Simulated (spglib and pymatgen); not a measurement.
```
KMnH2OF4
1.0
    6.92371    -3.18262     0.00000
    6.92371     3.18262     0.00000
   -2.57281     0.00000    10.41384
K Mn H O F
4 4 8 4 16
Cartesian
  5.58944  -1.52638   9.82859
  5.68517   1.52638   0.58526
  4.39877  -1.52638   5.79218
  6.87584   1.52638   4.62166
  3.46185  -1.59131   0.00000
  2.17545   1.59131   5.20692
  4.99410   1.63459   7.81038
  6.28051  -1.63459   2.60346
  9.29373   0.55505   8.38210
  1.98089  -0.55505   2.03174
  0.69448   0.55505   7.23866
 10.58013  -0.55505   3.17518
  7.79375   0.66198   7.86766
  3.48086  -0.66198   2.54618
  2.19446   0.66198   7.75311
  9.08015  -0.66198   2.66074
  8.47664   1.11519   8.42167
  2.79797  -1.11519   1.99217
  1.51157   1.11519   7.19909
  9.76305  -1.11519   3.21475
  5.90147   1.56139   9.76506
  5.37314  -1.56139   0.64878
  4.08674   1.56139   5.85570
  7.18787  -1.56139   4.55814
  0.97496   0.20878  10.02124
 10.29965  -0.20878   0.39260
  9.01324   0.20878   5.59952
  2.26137  -0.20878   4.81432
 -0.80468  -0.18714   7.11890
 12.07930   0.18714   3.29494
 10.79289  -0.18714   8.50186
  0.48172   0.18714   1.91198
  6.17650   0.29153   7.20013
  5.09811  -0.29153   3.21371
  3.81171   0.29153   8.42063
  7.46291  -0.29153   1.99321
```

Problem. Determine the space group and list the independent atoms.

Solution. Monoclinic, point group 2/m, Pearson symbol mS72; the primitive cell holds 36 atoms. Sites, in one of the equivalent choices of origin:

Space group C2/c (No. 15); a = 13.847 Å, b = 6.365 Å, c = 10.727 Å, α = 90.00°, β = 103.88°, γ = 90.00°

```json
[
 {"atom": "K", "site": "8f", "symmetry": "1", "x": "0.0790", "y": "0.2602", "z": "0.4438"},
 {"atom": "Mn", "site": "4c", "symmetry": "-1", "x": "0.2500", "y": "0.2500", "z": "0.0000"},
 {"atom": "Mn", "site": "4e", "symmetry": "2", "x": "0.0000", "y": "0.2432", "z": "0.7500"},
 {"atom": "H", "site": "8f", "symmetry": "1", "x": "0.1793", "y": "0.0872", "z": "0.1951"},
 {"atom": "H", "site": "8f", "symmetry": "1", "x": "0.2968", "y": "0.1040", "z": "0.2445"},
 {"atom": "O", "site": "8f", "symmetry": "1", "x": "0.2376", "y": "0.1752", "z": "0.1913"},
 {"atom": "F", "site": "8f", "symmetry": "1", "x": "0.3996", "y": "0.2453", "z": "0.0623"},
 {"atom": "F", "site": "8f", "symmetry": "1", "x": "0.2492", "y": "0.0328", "z": "0.4623"},
 {"atom": "F", "site": "8f", "symmetry": "1", "x": "0.0689", "y": "0.0294", "z": "0.6836"},
 {"atom": "F", "site": "8f", "symmetry": "1", "x": "0.4255", "y": "0.0458", "z": "0.3086"}
]
```

The structure is the DFT-relaxed one (GGA, GGA+U or r2SCAN) of Materials Project entry mp-505401. Analysis: spglib and pymatgen, 0.01 Å.
